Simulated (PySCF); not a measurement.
Gas-phase reaction: H3SiSiCl3 + SiCl ⇌ 3 SiH + 4 Cl

Energies from PySCF, thermal terms from the rigid-rotor harmonic-oscillator model, ideal gas at 1 bar. † marks an energy on the PBE0/def2-TZVP geometry and frequencies; other levels use their own. MP2 freezes the core. 6-31G* has spherical d functions here. Open shells (unrestricted): SiCl (multiplicity 2, electronic degeneracy 4), SiH (multiplicity 2, electronic degeneracy 4), Cl (multiplicity 2, electronic degeneracy 6); the rest are closed-shell singlets. Spin-orbit splitting is ignored; it lowers the true energy and changes the entropy of SiCl, SiH, Cl. B3LYP is the form with VWN-RPA correlation. H3SiSiCl3: computed as isolated molecules; such fragments, hydroxides, amides, oligomers or adducts are transient or little studied in the gas. MP2 isn't extrapolated to the basis-set limit; its ΔH°(298 K) is 1798.4 kJ in def2-SVP and 1956.3 kJ in def2-TZVPP. The harmonic model lacks anharmonicity and excited electronic states, which grow with temperature; levels with a mode under 35 cm⁻¹ are left out. Internal rotation in H3SiSiCl3 is treated as a harmonic vibration of one conformer, which makes the entropy rough.

| level | ΔE electronic, kJ | ΔH°(298 K), kJ | ΔS°(298 K), J/K | ΔG°(2000 K), kJ |
|---|---|---|---|---|
| B3LYP/def2-TZVP† | 1836 | 1807 | 653 | 511 |
| HF/6-31G* | 1411 | 1378 | 660 | 64 |
| HF/def2-TZVP† | 1477 | 1447 | 653 | 152 |
| MP2/def2-TZVPP† | 1986 | 1956 | 653 | 661 |
| PBE/def2-SVP | 1939 | 1910 | 651 | 621 |
| PBE/def2-TZVP† | 1956 | 1926 | 653 | 631 |
| PBE0/def2-QZVP† | 1938 | 1909 | 653 | 613 |
| PBE0/def2-SVP† | 1906 | 1877 | 653 | 581 |
| r2SCAN/def2-TZVP† | 1980 | 1950 | 653 | 655 |
| ωB97M-V/def2-TZVP† | 1954 | 1925 | 653 | 629 |
ΔH° is lowest at HF/6-31G* and highest at MP2/def2-TZVPP†. No reference value is set beside these.
